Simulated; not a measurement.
# Structural relaxation of random alloy of the zinc-blende GaP-GaAs line, x = 0.125 (64 atoms)

Aim: bring random alloy of the zinc-blende GaP-GaAs line, x = 0.125 (64 atoms) to a nearby minimum of the energy and see what moves.

Calculated with an electronic-structure code; Kohn-Sham DFT, PBE, PAW (set soft_2), plane waves.

## Step 1: Starting point

The cell holds 64 atoms: 32 Ga, 28 P and 4 As. Its edges and angles: a = 11.080 Å, b = 11.080 Å, c = 11.080 Å, α = 90.0°, β = 90.0°, γ = 90.0°. It derives from GaP (zinc-blende GaP-GaAs) and GaAs, repeated 2×2×2. Zinc-blende GaP-GaAs: 64 atoms, 4 of 32 P sites given to As at random, cell and internal coordinates interpolated linearly between the end members (Vegard's rule); not relaxed, displaced by a Gaussian of 0.02 Å. Lattice constants are starting values near those of PBE.

What the set-up can't give: The host structure and its lattice constant were typed by rule, without a check against the phase diagram. Only the Γ point is sampled in the main run, in a cell whose shortest periodic width is 11 Å.

## Step 2: Single point at the start

The forces at the start show how far the geometry lies from a minimum of this functional.

input.yaml reads:

```yaml
crystal:
  lattice:
    - [11.08, 0.0, 0.0]
    - [0.0, 11.08, 0.0]
    - [0.0, 0.0, 11.08]
  atoms:
    - { symbol: Ga, position: [0.00293, 0.9989, 0.99905] }
    - { symbol: P, position: [0.12306, 0.12656, 0.12085] }
    - { symbol: Ga, position: [0.00315, 0.24863, 0.25058] }
    - { symbol: P, position: [0.12455, 0.37764, 0.37128] }
    - { symbol: Ga, position: [0.24942, 0.99931, 0.25205] }
    - { symbol: P, position: [0.37301, 0.12469, 0.37342] }
    - { symbol: Ga, position: [0.25008, 0.25105, 0.99801] }
    - { symbol: P, position: [0.37707, 0.37663, 0.12591] }
    - { symbol: Ga, position: [0.00163, 0.99877, 0.49978] }
    - { symbol: P, position: [0.12331, 0.12452, 0.62596] }
    - { symbol: Ga, position: [0.99875, 0.24928, 0.74876] }
    - { symbol: P, position: [0.12347, 0.37379, 0.87498] }
    - { symbol: Ga, position: [0.24798, 0.00042, 0.753] }
    - { symbol: P, position: [0.37634, 0.12465, 0.8734] }
    - { symbol: Ga, position: [0.24865, 0.25305, 0.50009] }
    - { symbol: P, position: [0.37385, 0.37534, 0.62879] }
    - { symbol: Ga, position: [0.00022, 0.50111, 0.00054] }
    - { symbol: P, position: [0.12436, 0.62294, 0.12437] }
    - { symbol: Ga, position: [0.99962, 0.75106, 0.25151] }
    - { symbol: P, position: [0.12668, 0.87552, 0.3766] }
    - { symbol: Ga, position: [0.24864, 0.50226, 0.25093] }
    - { symbol: As, position: [0.37446, 0.62588, 0.37486] }
    - { symbol: Ga, position: [0.25204, 0.75274, 0.00395] }
    - { symbol: P, position: [0.37248, 0.87239, 0.12409] }
    - { symbol: Ga, position: [0.00029, 0.50158, 0.50057] }
    - { symbol: P, position: [0.12135, 0.62445, 0.62649] }
    - { symbol: Ga, position: [0.00042, 0.75138, 0.7496] }
    - { symbol: P, position: [0.12464, 0.87534, 0.87574] }
    - { symbol: Ga, position: [0.25036, 0.50021, 0.74879] }
    - { symbol: As, position: [0.37568, 0.62522, 0.87704] }
    - { symbol: Ga, position: [0.25216, 0.75033, 0.49932] }
    - { symbol: P, position: [0.37385, 0.87576, 0.62514] }
    - { symbol: Ga, position: [0.49938, 8.0e-05, 0.99888] }
    - { symbol: P, position: [0.62626, 0.12419, 0.12721] }
    - { symbol: Ga, position: [0.50073, 0.25107, 0.24802] }
    - { symbol: P, position: [0.62531, 0.37634, 0.37328] }
    - { symbol: Ga, position: [0.74952, 6.0e-05, 0.24752] }
    - { symbol: P, position: [0.87557, 0.12653, 0.37345] }
    - { symbol: Ga, position: [0.75063, 0.24763, 0.99993] }
    - { symbol: P, position: [0.87208, 0.37702, 0.12574] }
    - { symbol: Ga, position: [0.49996, 0.9986, 0.5023] }
    - { symbol: P, position: [0.62855, 0.12165, 0.62723] }
    - { symbol: Ga, position: [0.50294, 0.25061, 0.74784] }
    - { symbol: As, position: [0.62656, 0.37467, 0.87391] }
    - { symbol: Ga, position: [0.74778, 0.00099, 0.75143] }
    - { symbol: P, position: [0.87387, 0.12594, 0.87293] }
    - { symbol: Ga, position: [0.75145, 0.25008, 0.49966] }
    - { symbol: As, position: [0.87482, 0.37657, 0.62635] }
    - { symbol: Ga, position: [0.50096, 0.50025, 0.00014] }
    - { symbol: P, position: [0.62612, 0.62542, 0.12623] }
    - { symbol: Ga, position: [0.49944, 0.7456, 0.25188] }
    - { symbol: P, position: [0.62895, 0.8758, 0.37482] }
    - { symbol: Ga, position: [0.74975, 0.49979, 0.25003] }
    - { symbol: P, position: [0.87297, 0.62407, 0.3732] }
    - { symbol: Ga, position: [0.75045, 0.74946, 0.00089] }
    - { symbol: P, position: [0.87468, 0.87678, 0.12539] }
    - { symbol: Ga, position: [0.50395, 0.49658, 0.49883] }
    - { symbol: P, position: [0.62663, 0.62956, 0.62455] }
    - { symbol: Ga, position: [0.50008, 0.74959, 0.7524] }
    - { symbol: P, position: [0.62448, 0.87623, 0.87442] }
    - { symbol: Ga, position: [0.7477, 0.50057, 0.75091] }
    - { symbol: P, position: [0.87733, 0.6248, 0.87389] }
    - { symbol: Ga, position: [0.75102, 0.75043, 0.50051] }
    - { symbol: P, position: [0.87487, 0.87709, 0.62567] }
kpoints:
  mp_grid: { grid: [1, 1, 1] }
hamiltonian:
  xc: pbe
scf:
  occupations: { method: fermi_dirac, width: 0.025 }
output:
  forces: true
```

On the command line:

```console
$ dft run input.yaml --threads 4 --pin off --max-ram 8192MiB --backend cpu --events-out ev --progress --plain --runs-dir out
```

Numbers of over 12 decimals in the logs are rounded to 6 here.

Log:

```text
Engine: dft, aarch64-unknown-linux-gnu
Pseudopotentials: kind: paw
Pseudopotential: Ga, paw, valence charge 13, recommended cutoff 420 eV (normal), Ga.paw
Pseudopotential: P, paw, valence charge 5, recommended cutoff 420 eV (normal), P.paw
Pseudopotential: As, paw, valence charge 15, recommended cutoff 420 eV (normal), As.paw
[... 5 lines on functional and potentials left out ...]
Crystal: 64 atoms, lattice volume = 1360.252 Å³
Basis set: ecut = 420 eV, 26745 PW (Γ), exchange–correlation on 150×150×150 points (8 copies of the dense FFT grid, shifted against one another)
Bands: 372, of which v1, the nominal top of the filled ones, is band 308 counted from 1 (307 counted from 0)
Symmetry: 1 space group operations
Space group: P1 (ITA 1), of the structure as read, at distance tolerance 1.1e-4 Å
k-points: 1
[... 7 lines on functional and potentials left out ...]
Initial density: superposition of atomic densities (neutral atoms: chi_scale 0, normalization atom), corrected by the library's trained network
Initial wavefunctions: pseudopotential atomic-orbital guess
Functional: x = pbe(κ = 0.804, μ = 0.219515), c = pbe(β = 0.066725)
SCF iter   1: F=—  HF=-161661.255587 eV  |F-HF|=—  |Δ(HF+E_count)|=         —  Δρ=1.71e-3  dr2=2.90e-2  ethr=1.77e-3  ⟨swp⟩=7.0  Hψ=1448  notcnv=0  defer=14
preconditioner: auto → Resta (q_TF=auto, 2.391 Å⁻¹)  ε∞=4.1  [insulator: Δε(μ)=1.337 eV  Ē_g=13.826 eV  σ=0.025 eV  W_gap=1.00  n_scr=304 (ndim 8)  ℏωp=24.2 eV  f_vac=0.024  D(μ)=0.00/eV (n_scr^D=0)  ε∞_Penn≈4.1]
SCF iter   2: F=—  HF=-161661.192769 eV  |F-HF|=—  |Δ(HF+E_count)|=   6.28e-2  Δρ=6.74e-4  dr2=8.16e-3  ethr=4.71e-6  ⟨swp⟩=3.0  Hψ=805  notcnv=0  defer=35
SCF iter   3: F=—  HF=-161661.192162 eV  |F-HF|=—  |Δ(HF+E_count)|=   6.07e-4  Δρ=4.11e-4  dr2=1.18e-3  ethr=1.33e-6  ⟨swp⟩=2.0  Hψ=607  notcnv=0  defer=20
automatic band count: iteration 3 solves 357 bands in place of 372: the levels show a gap, and the empty bands left out lie too high to hold charge; the band table lists the bands solved (type scf.n_extra_bands for more)
SCF iter   4: F=—  HF=-161661.191760 eV  |F-HF|=—  |Δ(HF+E_count)|=   4.03e-4  Δρ=1.37e-4  dr2=1.95e-4  ethr=1.91e-7  ⟨swp⟩=2.0  Hψ=607  notcnv=0  defer=20
SCF iter   5: F=—  HF=-161661.191807 eV  |F-HF|=—  |Δ(HF+E_count)|=   4.79e-5  Δρ=3.10e-5  dr2=1.58e-5  ethr=3.17e-8  ⟨swp⟩=2.0  Hψ=627  notcnv=0  defer=20
SCF iter   6: F=—  HF=-161661.191170 eV  |F-HF|=—  |Δ(HF+E_count)|=   6.37e-4  Δρ=1.50e-5  dr2=2.69e-6  ethr=2.57e-9  ⟨swp⟩=2.0  Hψ=627  notcnv=0  defer=20
SCF iter   7: F=—  HF=-161661.191171 eV  |F-HF|=—  |Δ(HF+E_count)|=   4.53e-7  Δρ=6.71e-6  dr2=4.92e-7  ethr=4.36e-10  ⟨swp⟩=3.0  Hψ=633  notcnv=0  defer=20
SCF iter   8: F=-161661.191171 eV  HF=-161661.191171 eV  |F-HF|=4.08e-8  |Δ(HF+E_count)|=   5.44e-7  Δρ=2.05e-6  dr2=5.88e-8  ethr=1.62e-11  ⟨swp⟩=5.0  Hψ=1309  notcnv=0
SCF 1 converged in 8 iterations: F = -161661.191171 eV  dr2 = 5.88e-8
  greatest PAW one-centre occupation: 0.999 electrons in one spin orbital (limit 2), on the As atom at site 21 (counted from 0), in its partial waves of l = 2
SCF converged after 8 iterations
Free energy (F): -161661.191171 eV
Harris-Foulkes:  -161661.191171 eV  (|F-HF|=4.08e-8)
Internal energy: -161661.191171 eV  (E = F + TS)
E sigma→0 (E₀):  -161661.191171 eV
Fermi energy:    7.550455 eV
--- Per-component energies (eV) ---
  E_band       = -3109.643853
  E_kinetic    = 6076.085658
  E_local      = -80786.670678  (includes V_loc(G=0)·N_el)
  E_nonlocal   = 11873.871958
  E_hartree    = 38038.971891
  E_xc         = -4238.475129
  E_vxc        = -3860.655977  (∫ρ·V_xc dr)
  E_paw        = -86953.773019  (= ΣΔE_a)
  E_vpaw       = -12490.250937  (= ΣTr[D̂ρ^β])
  E_aug_tail   = -0.003363  (compensation charges beyond the density's cutoff)
  E_ewald      = -45671.198488
  E_smearing   = -0.000000  (= −TS)
  E_closure    = 0.000000  (closes the sum)
  Σ components = -161661.191171   (vs F -161661.191171, Δ=0.00e0)
--- Forces (eV/Å), atoms counted from 1 ---
  atom   1  Ga    -0.51415768     0.18730877    -0.07069494
  atom   2  P      0.42259341    -0.19229357     0.40145653
  atom   3  Ga    -0.41586044     0.24389878    -0.28408303
  atom   4  P      0.04854283    -0.12678321     0.46985010
  atom   5  Ga    -0.09914237     0.13308367    -0.45292366
  atom   6  P      0.31949681     0.19705662     0.28936527
  atom   7  Ga     0.18550516     0.02199875     0.08640128
  atom   8  P     -0.31598849    -0.06151613    -0.12369012
  atom   9  Ga    -0.24996585     0.21905831     0.00802200
  atom  10  P      0.21180991     0.10190163    -0.12409804
  atom  11  Ga     0.39795273    -0.31293205     0.46510846
  atom  12  P      0.10648513     0.15970421    -0.10481475
  atom  13  Ga     0.14053336     0.02611105    -0.26892974
  atom  14  P     -0.03298727     0.18059321     0.07805654
[...]
atom  63  Ga     0.18159489     0.12518395    -0.11210272
  atom  64  P      0.01417670    -0.11885701    -0.00054095
  max |Σ_I F_I| component: 6.37e-6 eV/Å
```

Elapsed: 14 s, on 4 threads of Arm Neoverse V1, shared host; peak memory 1.7 GiB.

The column dr2 measures how far the density is from self-consistency, as an energy; F and HF (Harris–Foulkes) agree once it is small.

Read from the output:

- free energy: -161661.1912 eV
- free energy per atom: -2525.9561 eV/atom
- SCF cycles: 8
- r.m.s. force component: 0.3086 eV/Å
- longest force: 1.323 eV/Å
- Fermi energy: 7.55 eV

The r.m.s. force component of 0.31 eV/Å sets the starting point.

Length of the force by element:

```
element  coordination  atoms  mean length of the force (eV/Å)  spread  least   most
     As           all      4                            0.387   0.158  0.222  0.637
     Ga           all     32                            0.526   0.299  0.131   1.32
      P           all     28                            0.419   0.186  0.120  0.901
```

## Step 3: Cell and atoms relaxed

The cell is relaxed with the atoms, since the starting lattice needn't suit this functional.

Edit input.yaml of step 2 so:

```diff
@@ -15 +15,5 @@
   forces: true
+relax:
+  f_tol: 0.04
+  max_steps: 150
+  cell: {}
```

Log:

```text
[...]
Crystal: 64 atoms, lattice volume = 1360.252 Å³
Basis set: ecut = 420 eV, 26745 PW (Γ), exchange–correlation on 150×150×150 points (8 copies of the dense FFT grid, shifted against one another)
Bands: 372, of which v1, the nominal top of the filled ones, is band 308 counted from 1 (307 counted from 0)
Symmetry: 1 space group operations
[...]
k-points: 1
[...]
SCF iter   1: F=—  HF=-161661.255588 eV  |F-HF|=—  |Δ(HF+E_count)|=         —  Δρ=1.71e-3  dr2=2.90e-2  ethr=1.77e-3  ⟨swp⟩=7.0  Hψ=1448  notcnv=0  defer=14
[...]
SCF iter   8: F=-161661.191171 eV  HF=-161661.191171 eV  |F-HF|=4.25e-8  |Δ(HF+E_count)|=   5.48e-7  Δρ=2.04e-6  dr2=6.13e-8  ethr=1.62e-11  ⟨swp⟩=4.0  Hψ=1300  notcnv=0
SCF 1 converged in 8 iterations: F = -161661.191171 eV  dr2 = 6.13e-8
[...]
relax step   1: F+E_penalty+E_count = -161661.19117124 eV  Δ(F+E_penalty+E_count) = +0.000e0 eV  max|allowed force component| = 1.011e0 eV/Å  Δτ_max = 0.0000 Å  P = +0.282 GPa  Ω = 1360.252 Å³  (8 SCF iters, dr2 threshold 1.00e-7 eV, accepted)
[...]
relax step   2: F+E_penalty+E_count = -161661.82125303 eV  Δ(F+E_penalty+E_count) = -6.301e-1 eV  max|allowed force component| = 2.368e-1 eV/Å  Δτ_max = 0.0896 Å  P = +0.022 GPa  Ω = 1362.218 Å³  energy of the carried Pulay correction = -4.161e-4 eV  (7 SCF iters, dr2 threshold 6.40e-6 eV, accepted)
[...]
relax step   3: F+E_penalty+E_count = -161661.87445735 eV  Δ(F+E_penalty+E_count) = -5.320e-2 eV  max|allowed force component| = 1.252e-2 eV/Å  Δτ_max = 0.0400 Å  P = -0.003 GPa  Ω = 1362.492 Å³  energy of the carried Pulay correction = -4.740e-4 eV  (6 SCF iters, dr2 threshold 3.50e-6 eV, accepted)
[...]
relax step   4: F+E_penalty+E_count = -161661.87445750 eV  Δ(F+E_penalty+E_count) = -1.597e-7 eV  max|allowed force component| = 1.251e-2 eV/Å  Δτ_max = 0.0000 Å  P = -0.002 GPa  Ω = 1362.492 Å³  stress off target by 8.37e-3 GPa  SCF on the basis re-selected at this cell (its energy is not comparable with the rows above)  (6 SCF iters)
basis re-selected at this cell: Δ(F+E_penalty+E_count) = -1.597e-7 eV, ΔP = +0.001 GPa vs the last step (what re-selecting the basis moved, of the pressure what is left beyond the Pulay correction that the steps carried, after the strain that the cell walked since its last selection, [...]
SCF converged after 6 iterations
Free energy (F): -161661.874458 eV
[...]
Internal energy: -161661.874458 eV  (E = F + TS)
E sigma→0 (E₀):  -161661.874458 eV
Fermi energy:    7.520708 eV
[...]
--- Forces (eV/Å), atoms counted from 1 ---
  atom   1  Ga     0.00130672    -0.00186386    -0.00546637
  atom   2  P     -0.00093487     0.00167346     0.00178547
  atom   3  Ga     0.00095330     0.00338817    -0.00269564
  atom   4  P     -0.00288408     0.00138953    -0.00569890
  atom   5  Ga     0.00145806     0.00510665    -0.00296247
  atom   6  P     -0.00430895    -0.00404193    -0.00097660
  atom   7  Ga     0.00130911    -0.00260054     0.00364955
  atom   8  P     -0.00000692     0.00249187    -0.00556740
  atom   9  Ga     0.00171853    -0.00203625    -0.00325275
  atom  10  P      0.00247005    -0.00238334     0.00228336
  atom  11  Ga     0.00376489     0.00162839     0.00463086
  atom  12  P     -0.00160399    -0.00085546    -0.00071406
  atom  13  Ga    -0.00007589     0.00055404    -0.00269499
  atom  14  P     -0.00398658    -0.00152891     0.00159276
[...]
atom  63  Ga     0.00279723     0.01089676    -0.00172021
  atom  64  P     -0.00040535    -0.00042401    -0.00034039
  max |Σ_I F_I| component: 6.92e-7 eV/Å
--- Stress (GPa, compression-positive) ---
       -0.000430      -0.005426       0.004998
       -0.005426      -0.001015      -0.004435
        0.004998      -0.004435      -0.003828
  P = ⅓ Tr σ = -0.0018 GPa (-0.018 kbar)
--- Relaxed structure (3 steps of the walk, 3 accepted, 1 SCFs on fresh bases) ---
  F+E_penalty+E_count = -161661.87445750 eV   max|allowed force component| = 1.251e-2 eV/Å   (the final SCF, on the basis selected at the relaxed cell)
  cell:  # Å, volume = 1362.4917 Å³
    - [11.085583, 0.000771892, -0.000329591]
    - [0.000771892, 11.086224, 0.000445614]
    - [-0.000329591, 0.000445614, 11.086429]
  atoms:
    - { symbol: Ga, position: [0.00021599, 0.999776, 1.000755] }
    - { symbol: P, position: [0.125163, 0.125094, 0.125141] }
    - { symbol: Ga, position: [0.000183465, 0.249608, 0.250386] }
    - { symbol: P, position: [0.125028, 0.374116, 0.374026] }
[...]
- { symbol: P, position: [0.875164, 0.875383, 0.625008] }
```

Wall time 60 s (4 threads); peak memory 1.7 GiB; 3.8 min of CPU time.

The steps of the relaxation:

```
step  energy less that of the first step (eV)  largest force component (eV/Å)  pressure (GPa)  volume (Å³)
   1                                   0.0000                          1.0111            0.28      1360.25
   2                                  -0.6301                          0.2368            0.02      1362.22
   3                                  -0.6833                          0.0125            0.00      1362.49
  4*                                  -0.6833                          0.0125            0.00      1362.49
```

Relaxation steps marked * repeat the geometry before them on a plane-wave basis chosen anew for their cell, so energy and pressure can jump there.

```
     cell as run  before   after  change
           a (Å)  11.080  11.086  +0.1 %
           b (Å)  11.080  11.086  +0.1 %
           c (Å)  11.080  11.086  +0.1 %
volume (Å³/atom)   21.25   21.29  +0.2 %
```

The atoms that moved most (Å, as changes of fractional coordinates times the final cell):

```
atom      dx      dy      dz  length
Ga51   0.043   0.093  -0.049   0.114
Ga59   0.031   0.050  -0.059   0.083
Ga43  -0.067  -0.047  -0.007   0.082
Ga31  -0.051   0.041   0.041   0.078
Ga61   0.035   0.069  -0.003   0.078
Ga49  -0.015   0.001   0.076   0.078
Ga11   0.046  -0.032   0.050   0.076
Ga21  -0.020  -0.057  -0.043   0.074
```

The relaxation changed the energy by -10.7 meV/atom, and atoms moved by 0.046 Å r.m.s., 0.11 Å at most.

## Step 4: Local order after relaxation

Bonds before and after, by the cutoffs listed below:

```
 pair  bonds before  bonds after  mean before (Å)  mean after (Å)  spread before (Å)  spread after (Å)
 Ga-P           112          112            2.399           2.392              0.027             0.005
Ga-As            16           16            2.399           2.459              0.023             0.004
```

Density 4.14 g/cm³, 21.29 Å³ an atom.

g(r), total and by pair (bins of 0.2 Å):

```
r (Å)  total  Ga-Ga   Ga-P  Ga-As    P-P   P-As  As-As
 2.30   4.83   0.00  11.05   0.00   0.00   0.00   0.00
 2.50   1.09   0.00   0.93  11.05   0.00   0.00   0.00
 2.70   0.00   0.00   0.00   0.00   0.00   0.00   0.00
 2.90   0.00   0.00   0.00   0.00   0.00   0.00   0.00
 3.10   0.00   0.00   0.00   0.00   0.00   0.00   0.00
 3.30   0.00   0.00   0.00   0.00   0.00   0.00   0.00
 3.50   0.00   0.00   0.00   0.00   0.00   0.00   0.00
 3.70   0.00   0.00   0.00   0.00   0.00   0.00   0.00
 3.90   6.28  11.89   0.00   0.00  13.18  13.75   8.80
 4.10   0.33   1.30   0.00   0.00   0.00   0.00   0.00
 4.30   0.00   0.00   0.00   0.00   0.00   0.00   0.00
 4.50   3.07   0.00   6.20   5.90   0.00   0.00   0.00
 4.70   1.75   0.00   3.46   3.76   0.00   0.00   0.00
 4.90   0.00   0.00   0.00   0.00   0.00   0.00   0.00
 5.10   0.00   0.00   0.00   0.00   0.00   0.00   0.00
 5.30   0.00   0.00   0.00   0.00   0.00   0.00   0.00
 5.50   1.63   3.18   0.00   0.00   3.34   3.15   4.44
 5.70   0.03   0.13   0.00   0.00   0.00   0.00   0.00
 5.90   0.23   0.00   0.53   0.00   0.00   0.00   0.00
 6.10   2.56   0.00   5.05   5.55   0.00   0.00   0.00
 6.30   0.00   0.00   0.00   0.00   0.00   0.00   0.00
 6.50   0.00   0.00   0.00   0.00   0.00   0.00   0.00
 6.70   3.15   6.09   0.00   0.00   6.45   6.75   5.90
 6.90   1.26   2.72   0.00   0.00   2.38   2.08   2.91
 7.10   1.20   0.00   2.42   2.22   0.00   0.00   0.00
 7.30   1.42   0.00   2.80   3.00   0.00   0.00   0.00
 7.50   0.00   0.00   0.00   0.00   0.00   0.00   0.00
 7.70   0.22   0.73   0.00   0.00   0.16   0.08   0.00
```

Bonds by pair of elements; cutoffs follow the first minimum of g(r), held within bounds set by covalent radii, and pairs that aren't listed don't count as bonded:

```
pair A-B  cutoff (Å)  bonds  mean length (Å)  spread (Å)  shortest (Å)  B about A  A about B
    Ga-P        2.83    112             2.39       0.005          2.38        3.5          4
   Ga-As        2.88     16             2.46       0.004          2.45        0.5          4
```

How many atoms have how many bonded neighbours:

```
element  mean   4
     As     4   4
     Ga     4  32
      P     4  28
```

Bond angles, per cent of each kind in bins of 5°:

```
angle (°)  Ga-P-Ga  P-Ga-P  As-Ga-P  Ga-As-Ga
  105–110     70.8    66.4    100.0      83.3
  110–115     29.2    33.6      0.0      16.7
```

Bond angles (no mean is given where the spread exceeds 20°):

```
   angle  count  mean (°)  spread (°)
 Ga-P-Ga    168       110         0.7
  P-Ga-P    146       110         0.7
 As-Ga-P     44       108         0.6
Ga-As-Ga     24       110         0.6
As-Ga-As      2       107         0.1
```

Rings of the network by King's shortest-path rule, up to 12 atoms, one path for each pair of neighbours; H, halogens, alkali and alkaline-earth atoms are left out, and the last column divides by all other atoms, bonded or not:

```
ring size (atoms)  rings  per network atom
                6    127              1.98
```

With the cutoffs above, all As atoms have 4, all Ga atoms have 4 and all P atoms have 4 bonded neighbours. The Ga-P-Ga angle averages 110° with a spread of 0.7°. All rings counted have 6 atoms.

(Part 1 of 3 ends here.)

[Logs are printed without paths, hosts, clocks, repeated set-up lines and the standing remarks that a program may print on its own settings, such as how far it seeks lower states.]

[Hosts, paths, dates, database ids (printed as entryN), source tags and the programs' standing remarks are cut or masked in the printed files.]
